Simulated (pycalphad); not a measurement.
# Effect of Ta content in Ti-Ta

Computed with pycalphad from the COST 507 light-alloy database (1999), at 1 atm. These are 1990s assessments: newer ones move some temperatures and phases. Phase fractions are per mole of atoms. Diffusion is slow at the low end, where real alloys seldom reach equilibrium.

```json
[
 {"alloy": "Ti-1.532Ta (wt.%)", "liquidus (°C)": "1673", "first solid": "bcc", "solidus (°C)": "1671", "phases at 727 °C": "hcp 1.00"},
 {"alloy": "Ti-2.995Ta (wt.%)", "liquidus (°C)": "1678", "first solid": "bcc", "solidus (°C)": "1675", "phases at 727 °C": "hcp 1.00"},
 {"alloy": "Ti-4.461Ta (wt.%)", "liquidus (°C)": "1684", "first solid": "bcc", "solidus (°C)": "1678", "phases at 727 °C": "hcp 1.00"},
 {"alloy": "Ti-5.895Ta (wt.%)", "liquidus (°C)": "1689", "first solid": "bcc", "solidus (°C)": "1681", "phases at 727 °C": "hcp 1.00"},
 {"alloy": "Ti-11.3Ta (wt.%)", "liquidus (°C)": "1710", "first solid": "bcc", "solidus (°C)": "1694", "phases at 727 °C": "hcp 0.97, bcc 0.03"},
 {"alloy": "Ti-16.27Ta (wt.%)", "liquidus (°C)": "1729", "first solid": "bcc", "solidus (°C)": "1707", "phases at 727 °C": "hcp 0.80, bcc 0.20"}
]
```
